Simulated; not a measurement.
Checking a run of the unnamed code on MgBr₂ (Fm-3m, 3 atoms in the cell). The aim is a self-consistent single point with DFT, PBE, plane waves, default PAW files.

Cell that was meant: a = 4.5039 Å, b = 4.5039 Å, c = 4.5039 Å, α = 60.00°, β = 60.00°, γ = 60.00°.

Part of the input:

Input for the unnamed code:
```yaml
    - { symbol: Mg, position: [0.00000000, 0.00000000, 0.00000000] }
    - { symbol: Br, position: [0.25000000, 0.25000000, 0.25000000] }
    - { symbol: Br, position: [0.75000000, 0.75000000, 0.75000000] }
total_charge: 1.0
kpoints:
  mp_grid: { grid: [6, 6, 6] }
hamiltonian:
```

Output (repeated stretches shortened):

```
WARN basis.ecutwfc = 420 eV, the default
WARN dft: RAYON_NUM_THREADS=1 ignored (pool sized by the plan → 1); use --threads N
   [... lines left out ...]
Symmetry: 48 space group operations
Space group: Fm-3m (ITA 225), of the structure as read, at distance tolerance 4.0e-5 Å
k-points: 16 of 216
Initial density: superposition of atomic densities (neutral atoms scaled as one to the charged cell's electrons …
Initial wavefunctions: pseudopotential atomic-orbital guess
Eigensolver: davidson
Functional: x = pbe(κ = 0.804, μ = 0.2195149727645171), c = pbe(β = 0.06672455060314922)
SCF iter   1: F=—  HF=-7500.136655 eV  |F-HF|=—  |Δ(HF+E_count)|=         —  Δρ=6.59e-2  dr2=2.29e0  ethr=1.77e-3  ⟨swp⟩=6.2  Hψ=1483  notcnv=0
all-band conjugate gradients solve this SCF's bands
preconditioner: auto → LDOS
SCF iter   2: F=—  HF=-7499.235984 eV  |F-HF|=—  |Δ(HF+E_count)|=   9.01e-1  S|Δr|=    0.00e0  Δρ=2.58e-2  dr2=2.10e-1  ethr=1.77e-3  ⟨swp⟩=3.8  Hψ=720  notcnv=0  defer=4
   [... lines left out ...]
SCF iter   4: F=—  HF=-7499.026240 eV  |F-HF|=—  |Δ(HF+E_count)|=   2.02e-3  S|Δr|=    0.00e0  Δρ=3.21e-4  dr2=4.13e-5  ethr=1.65e-5  ⟨swp⟩=2.0  Hψ=503  notcnv=0  defer=4
SCF iter   5: F=—  HF=-7499.026407 eV  |F-HF|=—  |Δ(HF+E_count)|=   1.67e-4  S|Δr|=    0.00e0  Δρ=7.18e-5  dr2=3.05e-6  ethr=1.80e-7  ⟨swp⟩=2.0  Hψ=439  notcnv=0  defer=4
SCF iter   6: F=-7499.026411 eV  HF=-7499.026411 eV  |F-HF|=7.43e-8  |Δ(HF+E_count)|=   3.86e-6  S|Δr|=    0.00e0  Δρ=8.79e-6  dr2=3.16e-8  ethr=4.35e-10  ⟨swp⟩=6.8  Hψ=1459  notcnv=0
SCF 1 converged in 6 iterations: F = -7499.026411 eV  dr2 = 3.16e-8
Stability not checked (fill_not_monotonic)
Free energy (F): -7499.026411 eV
Internal energy: -7499.024336 eV  (E = F + TS)
E sigma→0 (E₀):  -7499.025719 eV
Entropy (-TS):   -0.002075 eV (-0.692 meV/atom)
Fermi energy:    5.597675 eV
--- Forces (eV/Å), atoms counted from 1 ---
  atom   1  Mg    -0.00000000     0.00000000    -0.00000000
   [... zero for the other atoms too ...]
--- Stress (GPa, compression-positive) ---
        9.873892      -0.000000      -0.000000
       -0.000000       9.873892       0.000000
       -0.000000      -0.000000       9.873892
  P = ⅓ Tr σ = 9.8739 GPa (98.739 kbar)
  The stress holds the Pulay correction. Without it, at fixed plane waves, as pw.x and ABINIT print it: P = 9.8619 GPa
```

Q: Is this run sound? If not, what is wrong?

A: The run is not sound. The fault is an unintended net charge. A charged periodic cell changes the electron count and is neutralised by a uniform background, so energy, forces and pressure belong to another system. To fix it, remove the charge. The run converged in 6 iterations without an error; against the sound input the pressure goes from 13.43 to 9.87 GPa and no clean gap remains on the mesh (levels overlap or are partly filled), against 2.01 eV before.

The sound input it was made from differs as follows (other fixes are possible):
```diff
-total_charge: 1.0
```

With that input, the run converged in 5 iterations: free energy E − TS (on the zero of these files) -7493.0199 eV; top of the valence band (on the code's own zero) 6.72 eV; gap on the k-point mesh 2.01 eV; pressure 13.43 GPa (DFT, PBE, plane waves, default PAW files).

On the sound input: the starting cell was generated: these elements placed on a structure prototype, without a prior relaxation; it need not be a known phase or ordering of this composition. With a pressure of about 13 GPa the cell is away from its equilibrium volume at this level. The unnamed code's pressure includes its estimate of the finite-basis (Pulay) stress.
